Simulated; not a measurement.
# Direct or indirect: ZnSe (F-43m)

```
Se Zn
1.0
     0.00000    2.83380    2.83380
     2.83380    0.00000    2.83380
     2.83380    2.83380    0.00000
Se Zn
1 1
Direct
  0.75000 0.75000 0.75000
  0.00000 0.00000 0.00000
```

Method: PBE, independent particles, without spin-orbit coupling, line width 0.1 eV (Gaussian). The band structure gives a fundamental gap of 1.29 eV. The spectrum of vertical transitions near the edge:

```
E (eV)  Im ε, E ∥ xyz
  0.84           0.00
  0.96           0.00
  1.08           0.00
  1.20           0.04
  1.32           0.35
  1.44           0.74
  1.56           0.96
  1.68           1.11
  1.80           1.20
  1.92           1.32
  2.04           1.40
  2.16           1.50
  2.28           1.59
  2.40           1.70
  2.52           1.83
  2.64           1.96
```

Task: Is the gap direct or indirect, and about where do vertical transitions set in?

Result: Direct: the band path has its least direct gap at the fundamental one, 1.29 eV, and the curves rise from there. Lines are broadened by 0.1 eV, which spreads the edge.

Run times and hardware (PBE, ZnSe, 2 atoms, k-mesh 7×7×7, cutoff 420 eV), all on 4 threads of Arm Neoverse V2, shared host:

| run | dense mesh | wall time |
| --- | --- | --- |
| SCF and bands | – | 0.99 s |
| SCF and optical response | 8×8×8 | 5.5 s |

[Logs are printed without paths, hosts, clocks, repeated set-up lines and the standing remarks that a program may print on its own settings, such as how far it seeks lower states.]
